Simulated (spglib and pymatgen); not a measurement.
Space group Fm-3m (No. 225); a = 8.9172 Å, b = 8.9172 Å, c = 8.9172 Å, α = 90.00°, β = 90.00°, γ = 90.00°

```json
[
 {"atom": "Cs", "site": "8c", "symmetry": "-43m", "x": "0.2500", "y": "0.2500", "z": "0.2500"},
 {"atom": "Al", "site": "4b", "symmetry": "m-3m", "x": "0.5000", "y": "0.5000", "z": "0.5000"},
 {"atom": "Tl", "site": "4a", "symmetry": "m-3m", "x": "0.0000", "y": "0.0000", "z": "0.0000"},
 {"atom": "H", "site": "24e", "symmetry": "4m.m", "x": "0.0000", "y": "0.0000", "z": "0.2983"}
]
```

Problem. How many optical modes are there at Γ, of which symmetry, and which show in IR and Raman spectra?

Solution. Point group m-3m, 10 atoms in the primitive cell, 30 modes. Γ = A1g + Eg + T1g + 2T2g + 5T1u + T2u. Acoustic: T1u. IR active: 4T1u. Raman active: A1g + Eg + 2T2g. Silent: T1g + T2u. (Labels as in phonopy's character tables, standard setting.)

The structure is the DFT-relaxed one (GGA, GGA+U or r2SCAN) of Materials Project entry mp-989575. (spglib and pymatgen; tolerance 0.01 Å.)
